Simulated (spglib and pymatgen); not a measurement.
I in I4/mmm

Space group I4/mmm (No. 139); a = 3.2349 Å, b = 3.2349 Å, c = 8.5296 Å, α = 90.00°, β = 90.00°, γ = 90.00°

```
atom  site  symmetry       x       y       z
----  ----  --------  ------  ------  ------
I       2a     4/mmm  0.0000  0.0000  0.0000
```

Q: How many optical modes are there at Γ, of which symmetry, and which show in IR and Raman spectra?

A: Point group 4/mmm, 1 atom in the primitive cell, 3 modes. Γ = A2u + Eu. Acoustic: A2u + Eu. IR active: none. Raman active: none. Silent: none. (Labels as in phonopy's character tables, standard setting.)

The structure is the DFT-relaxed one (GGA, GGA+U or r2SCAN) of Materials Project entry mp-601148. By spglib and pymatgen, symprec 0.01 Å.
